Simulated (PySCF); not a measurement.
C4H5ClSi, SMILES C=CC#C[SiH2]Cl. Heavy atoms are numbered as in [CH2:1]=[CH:2][C:3]#[C:4][SiH2:5][Cl:6]. Hydrogens are named by the atom that carries them.

Geometry: r2SCAN-D4/def2-SVP. The geometry has at least one imaginary mode, so it is a saddle point at that level. The structure was generated by enumeration, and PubChem lists no compound with its InChIKey, so it may never have been made.

Computed with PBE/def2-TZVP (PySCF).

ESP charges are fitted to the potential on shells at 1.4 to 2.0 van der Waals radii. Atomic charges (e), one atom of each kind:

| atom | Mulliken | Löwdin | ESP fit | meta-Löwdin |
|---|---|---|---|---|
| C1 (CH2) | -0.21 | -0.15 | -0.40 | -0.22 |
| C2 (CH) | -0.21 | -0.19 | -0.04 | -0.12 |
| C3 | -0.06 | -0.05 | -0.03 | 0.02 |
| C4 | -0.02 | -0.17 | -0.10 | -0.32 |
| Si5 (SiH2) | 0.35 | -0.03 | 0.09 | 0.66 |
| Cl6 | -0.23 | 0.22 | -0.11 | -0.28 |
| H on C1 | 0.13 | 0.13 | 0.21 | 0.14 |
| H on C2 | 0.13 | 0.16 | 0.15 | 0.14 |
| H on Si5 | -0.01 | -0.02 | 0.02 | -0.08 |

Computed Mayer and Wiberg (Löwdin basis) orders of the bonds:
| bond | Mayer | Wiberg |
|---|---|---|
| C1–C2 | 1.84 | 2.06 |
| C2–C3 | 1.28 | 1.39 |
| C3–C4 | 2.52 | 2.66 |
| C4–Si5 | 1.01 | 1.24 |
| Si5–Cl6 | 1.17 | 1.82 |
